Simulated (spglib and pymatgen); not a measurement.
## LiTeH12N4 in P-1

Space group P-1 (No. 2); a = 6.8585 Å, b = 7.3560 Å, c = 8.6477 Å, α = 76.64°, β = 66.71°, γ = 86.90°

| atom | site | symmetry | x | y | z |
|---|---|---|---|---|---|
| Li | 2i | 1 | 0.8002 | 0.0957 | 0.2767 |
| Te | 2i | 1 | 0.3667 | 0.5445 | 0.1574 |
| H | 2i | 1 | 0.0321 | 0.7153 | 0.0344 |
| H | 2i | 1 | 0.1437 | 0.2895 | 0.0519 |
| H | 2i | 1 | 0.0069 | 0.1287 | 0.5313 |
| H | 2i | 1 | 0.0034 | 0.2177 | 0.6879 |
| H | 2i | 1 | 0.1183 | 0.5992 | 0.6514 |
| H | 2i | 1 | 0.2159 | 0.2451 | 0.5059 |
| H | 2i | 1 | 0.4020 | 0.0122 | 0.3480 |
| H | 2i | 1 | 0.5195 | 0.1256 | 0.1454 |
| H | 2i | 1 | 0.3332 | 0.6859 | 0.4795 |
| H | 2i | 1 | 0.1269 | 0.1096 | 0.9740 |
| H | 2i | 1 | 0.4635 | 0.1037 | 0.7990 |
| H | 2i | 1 | 0.6473 | 0.4077 | 0.3350 |
| N | 2i | 1 | 0.0381 | 0.2038 | 0.0417 |
| N | 2i | 1 | 0.0986 | 0.1490 | 0.5951 |
| N | 2i | 1 | 0.7413 | 0.3260 | 0.3893 |
| N | 2i | 1 | 0.5376 | 0.0191 | 0.2387 |

Task: List all atoms of the conventional cell.

Result: 36 atoms, in fractional coordinates:

```json
[
 {"atom": "Li", "x": "0.1998", "y": "0.9043", "z": "0.7233"},
 {"atom": "Li", "x": "0.8002", "y": "0.0957", "z": "0.2767"},
 {"atom": "Te", "x": "0.3667", "y": "0.5445", "z": "0.1574"},
 {"atom": "Te", "x": "0.6333", "y": "0.4555", "z": "0.8426"},
 {"atom": "H", "x": "0.0321", "y": "0.7153", "z": "0.0344"},
 {"atom": "H", "x": "0.9679", "y": "0.2847", "z": "0.9656"},
 {"atom": "H", "x": "0.1437", "y": "0.2895", "z": "0.0519"},
 {"atom": "H", "x": "0.8563", "y": "0.7105", "z": "0.9481"},
 {"atom": "H", "x": "0.0069", "y": "0.1287", "z": "0.5313"},
 {"atom": "H", "x": "0.9931", "y": "0.8713", "z": "0.4687"},
 {"atom": "H", "x": "0.0034", "y": "0.2177", "z": "0.6879"},
 {"atom": "H", "x": "0.9966", "y": "0.7823", "z": "0.3121"},
 {"atom": "H", "x": "0.1183", "y": "0.5992", "z": "0.6514"},
 {"atom": "H", "x": "0.8817", "y": "0.4008", "z": "0.3486"},
 {"atom": "H", "x": "0.2159", "y": "0.2451", "z": "0.5059"},
 {"atom": "H", "x": "0.7841", "y": "0.7549", "z": "0.4941"},
 {"atom": "H", "x": "0.4020", "y": "0.0122", "z": "0.3480"},
 {"atom": "H", "x": "0.5980", "y": "0.9878", "z": "0.6520"},
 {"atom": "H", "x": "0.4805", "y": "0.8744", "z": "0.8546"},
 {"atom": "H", "x": "0.5195", "y": "0.1256", "z": "0.1454"},
 {"atom": "H", "x": "0.3332", "y": "0.6859", "z": "0.4795"},
 {"atom": "H", "x": "0.6668", "y": "0.3141", "z": "0.5205"},
 {"atom": "H", "x": "0.1269", "y": "0.1096", "z": "0.9740"},
 {"atom": "H", "x": "0.8731", "y": "0.8904", "z": "0.0260"},
 {"atom": "H", "x": "0.4635", "y": "0.1037", "z": "0.7990"},
 {"atom": "H", "x": "0.5365", "y": "0.8963", "z": "0.2010"},
 {"atom": "H", "x": "0.3527", "y": "0.5923", "z": "0.6650"},
 {"atom": "H", "x": "0.6473", "y": "0.4077", "z": "0.3350"},
 {"atom": "N", "x": "0.0381", "y": "0.2038", "z": "0.0417"},
 {"atom": "N", "x": "0.9619", "y": "0.7962", "z": "0.9583"},
 {"atom": "N", "x": "0.0986", "y": "0.1490", "z": "0.5951"},
 {"atom": "N", "x": "0.9014", "y": "0.8510", "z": "0.4049"},
 {"atom": "N", "x": "0.2587", "y": "0.6740", "z": "0.6107"},
 {"atom": "N", "x": "0.7413", "y": "0.3260", "z": "0.3893"},
 {"atom": "N", "x": "0.4624", "y": "0.9809", "z": "0.7613"},
 {"atom": "N", "x": "0.5376", "y": "0.0191", "z": "0.2387"}
]
```

Structure: Materials Project mp-773582, relaxed with DFT. (spglib and pymatgen; tolerance 0.01 Å.)
